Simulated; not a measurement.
A self-consistent single point of PtS2 (P3m1, 3 atoms in the cell) with the unnamed code.

Method of the run: PBE (plane waves, PAW; the unnamed code).

The change in words: lattice scaled by 0.98; kpoints.mp_grid.grid: 8 8 5 → 10 10 6. Reference geometry:
```
CELL_PARAMETERS angstrom
      1.76115    -3.05040     0.00000
      1.76115     3.05040     0.00000
      0.00000     0.00000     5.01480
ATOMIC_POSITIONS crystal
  Pt 0.00000 0.00000 0.00997
  S  0.33333 0.66667 0.23000
  S  0.66667 0.33333 0.77000
```

Reference input (self-consistent single point, DFT, PBE, plane waves, default PAW files): basis.ecutwfc = 420 eV; kpoints.mp_grid.grid = 8 8 5; hamiltonian.xc = pbe; hamiltonian.pseudopotentials = {kind: paw} (the program's default PAW files); scf.occupations.method = fermi_dirac; scf.occupations.width = 0.05 eV. This run's input differs from it in these lines:

Input for the unnamed code:
```diff
@@ -2,5 +2,5 @@
   lattice:
-    - [1.76115000, -3.05040100, 0.00000000]
-    - [1.76115000, 3.05040100, 0.00000000]
-    - [0.00000000, 0.00000000, 5.01480000]
+    - [1.72592700, -2.98939300, 0.00000000]
+    - [1.72592700, 2.98939300, 0.00000000]
+    - [0.00000000, 0.00000000, 4.91450400]
   atoms:
@@ -12,3 +12,3 @@
 kpoints:
-  mp_grid: { grid: [8, 8, 5] }
+  mp_grid: { grid: [10, 10, 6] }
 hamiltonian:
```

Output (repeated stretches shortened):

```
SCF iter   1: F=—  HF=-14327.614999 eV  |F-HF|=—  |Δ(HF+E_count)|=         —  Δρ=4.01e-3  dr2=7.85e-3  ethr=1.77e-3  ⟨swp⟩=5.6  Hψ=7002  notcnv=0
all-band conjugate gradients solve this SCF's bands
preconditioner: auto → Resta (q_TF=auto, 2.500 Å⁻¹)
SCF iter   2: F=—  HF=-14327.613629 eV  |F-HF|=—  |Δ(HF+E_count)|=   1.37e-3  Δρ=2.10e-3  dr2=2.76e-3  ethr=2.62e-5  ⟨swp⟩=2.0  Hψ=2240  notcnv=0
   [... lines left out ...]
SCF iter   4: F=—  HF=-14327.613542 eV  |F-HF|=—  |Δ(HF+E_count)|=   1.80e-5  Δρ=2.41e-4  dr2=2.63e-5  ethr=7.32e-7  ⟨swp⟩=2.8  Hψ=2194  notcnv=0
SCF iter   5: F=—  HF=-14327.613491 eV  |F-HF|=—  |Δ(HF+E_count)|=   5.03e-5  Δρ=8.10e-5  dr2=5.44e-6  ethr=8.78e-8  ⟨swp⟩=2.0  Hψ=2060  notcnv=0
SCF iter   6: F=—  HF=-14327.613492 eV  |F-HF|=—  |Δ(HF+E_count)|=   2.36e-7  Δρ=3.18e-5  dr2=7.38e-7  ethr=1.81e-8  ⟨swp⟩=2.0  Hψ=1996  notcnv=0
SCF iter   7: F=-14327.613492 eV  HF=-14327.613492 eV  |F-HF|=2.00e-8  |Δ(HF+E_count)|=   2.06e-7  Δρ=1.01e-5  dr2=8.24e-8  ethr=3.33e-10  ⟨swp⟩=3.0  Hψ=5778  notcnv=0
SCF 1 converged in 7 iterations: F = -14327.613492 eV  dr2 = 8.24e-8
Free energy (F): -14327.613492 eV
Internal energy: -14327.613485 eV  (E = F + TS)
E sigma→0 (E₀):  -14327.613488 eV
Entropy (-TS):   -0.000007 eV (-0.002 meV/atom)
Fermi energy:    12.933986 eV
--- Forces (eV/Å), atoms counted from 1 ---
  atom   1  Pt    -0.00000000    -0.00000000    -1.16826111
  atom   2  S      0.00000000    -0.00000000     2.95461979
  atom   3  S      0.00000000     0.00000000    -1.78639509
--- Stress (GPa, compression-positive) ---
       29.246413       0.000000      -0.000000
        0.000000      29.246413      -0.000000
       -0.000000      -0.000000      20.231852
  P = ⅓ Tr σ = 26.2416 GPa (262.416 kbar)
  The stress holds the Pulay correction. Without it, at fixed plane waves, as pw.x and ABINIT print it: P = 26.2020 GPa
```

The run converged in 7 iterations. Against the reference run the free energy goes up by 128 meV/atom, the pressure goes from 13.40 to 26.24 GPa, the largest force goes from 1.844 to 2.955 eV/Å and the gap on the mesh goes from 0.953 to 0.828 eV.

The starting cell has typed, rounded lattice constants, without a prior relaxation at this level. Its lattice was rescaled by up to half a per cent. One atom was moved a little off its site on purpose. For this run, on top of that: lattice scaled by 0.98. Spin-orbit coupling is off. With a pressure of about 26 GPa the cell is away from its equilibrium volume at this level. Forces in this geometry exceed 1 eV/Å. The unnamed code's pressure includes its estimate of the finite-basis (Pulay) stress. Another mesh or the band path of this cell gives a smaller gap, so this value is not converged in the mesh.
